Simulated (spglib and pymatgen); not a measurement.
```cif
data_Ce6Fe3Ru9
_chemical_formula_sum 'Ce6 Fe3 Ru9'
_space_group_name_H-M_alt 'R-3m :H'
_space_group_IT_number 166
_space_group_name_Hall '-R 3 2"'
_cell_length_a 5.61302
_cell_length_b 5.61302
_cell_length_c 11.54470
_cell_angle_alpha 90.000
_cell_angle_beta 90.000
_cell_angle_gamma 120.000
loop_
_atom_site_label
_atom_site_type_symbol
_atom_site_symmetry_multiplicity
_atom_site_Wyckoff_symbol
_atom_site_fract_x
_atom_site_fract_y
_atom_site_fract_z
_atom_site_occupancy
Ce1 Ce 6 c 0.00000 0.00000 0.36615 1
Fe1 Fe 3 a 0.00000 0.00000 0.00000 1
Ru1 Ru 9 d 0.50000 0.50000 0.50000 1
```

Task: List the strongest reflections for neutron radiation (λ = 1.5401 Å).

Result: Simulated powder pattern, neutron, λ = 1.5401 Å (kinematic, ideal powder, no thermal factors, coherent scattering alone; the 30 strongest lines at most, above 1 %, up to 2θ = 90°):

```
2θ (°)  d (Å)  I/Imax (%)                    hkl
------  -----  ----------  ---------------------
19.79   4.480          32             (1 0 -1 1)
31.85   2.807          18             (1 1 -2 0)
36.15   2.482         4.9             (1 0 -1 4)
37.78   2.378          30             (0 2 -2 1)
39.70   2.268         100             (1 1 -2 3)
40.21   2.240          71             (2 0 -2 2)
43.33   2.086          32             (0 1 -1 5)
47.18   1.924          24                 (0006)
48.94   1.859          26             (0 2 -2 4)
50.22   1.814          11             (2 1 -3 1)
56.75   1.620         6.7             (3 0 -3 0)
58.06   1.587         2.8             (1 1 -2 6)
59.58   1.550         4.2             (2 1 -3 4)
62.08   1.493          48  (3 0 -3 3)+(0 3 -3 3)
64.77   1.438          34             (1 2 -3 5)
66.56   1.403          59             (2 2 -4 0)
67.65   1.383         4.4             (0 1 -1 8)
68.70   1.365          15             (0 2 -2 7)
70.21   1.339         6.8             (1 3 -4 1)
76.72   1.241          47             (2 0 -2 8)
77.72   1.227         3.4             (2 1 -3 7)
78.16   1.222         2.9             (1 3 -4 4)
79.16   1.209         9.6             (4 0 -4 1)
80.71   1.189          25             (0 4 -4 2)
82.61   1.167          11             (1 1 -2 9)
82.81   1.164          25             (3 1 -4 5)
85.46   1.135         6.7             (1 2 -3 8)
85.56   1.134          61             (2 2 -4 6)
86.87   1.120          12             (4 0 -4 4)
87.85   1.110         5.3             (3 2 -5 1)
```

Structure: Materials Project mp-1226857, relaxed with DFT. (spglib and pymatgen; tolerance 0.01 Å.)
